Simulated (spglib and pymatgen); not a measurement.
```
Lu3InN
1.0
    4.64826     0.00000     0.00000
    0.00000     4.64826     0.00000
    0.00000     0.00000     4.64826
Lu In N
3 1 1
Cartesian
  2.32413   2.32413   0.00000
  0.00000   2.32413   2.32413
  2.32413   0.00000   2.32413
  0.00000   0.00000   0.00000
  2.32413   2.32413   2.32413
```

**Question.** Give the reciprocal lattice vectors (with 2π) and the volume of the Brillouin zone.

**Answer.** rows in 1/Å:
```
1.3517  0.0000  0.0000
0.0000  1.3517  0.0000
0.0000  0.0000  1.3517
```

Zone volume 2.470 Å⁻³.

**Question.** Reduce the Γ-centred 6×6×6 Monkhorst–Pack mesh by symmetry and time reversal: how many points are left?

**Answer.** 20 of 216.

Coordinates from mp-11733 of the Materials Project (computed, not measured). Analysis: spglib and pymatgen, 0.01 Å.
